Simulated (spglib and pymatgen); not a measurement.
Simulated powder pattern, Cu Kα1, λ = 1.54056 Å (kinematic, ideal powder, no thermal factors, no anomalous dispersion; the 14 strongest lines at most, above 1 %, up to 2θ = 90°):

```
2θ (°)  I/Imax (%)
------  ----------
13.56           19
16.12           46
18.55           58
23.63           34
23.85           44
25.45           80
26.64           40
26.79          100
27.32           32
32.05           26
32.25           19
36.35           25
47.33           23
50.60           17
```

Problem. To which candidate does the pattern belong?
A) RbSm(PO3)4, C2/c (No. 15), a = 8.0299 Å, b = 13.0333 Å, c = 10.7447 Å, α = γ = 90.00°, β = 111.37°
B) RbPH2O4, P2₁/c (No. 14), a = 8.3610 Å, b = 6.5338 Å, c = 9.4238 Å, α = γ = 90.00°, β = 112.56°
C) RbSn2(PO4)3, R-3, hexagonal axes (No. 148), a = b = 8.3352 Å, c = 24.1110 Å, α = β = 90.00°, γ = 120.00°
D) RbNd(PO3)4, C2/c (No. 15), a = 8.0663 Å, b = 13.0922 Å, c = 10.8216 Å, α = γ = 90.00°, β = 111.14°

Solution. D, RbNd(PO3)4, C2/c (No. 15), a = 8.0663 Å, b = 13.0922 Å, c = 10.8216 Å, α = γ = 90.00°, β = 111.14°

Other candidates: RbSm(PO3)4, DFT-relaxed, Materials Project mp-18255; RbSn2(PO4)3, DFT-relaxed, Materials Project mp-1179711; RbPH2O4, DFT-relaxed, Materials Project mp-722348.

Coordinates from mp-17661 of the Materials Project (computed, not measured). By spglib and pymatgen, symprec 0.01 Å.
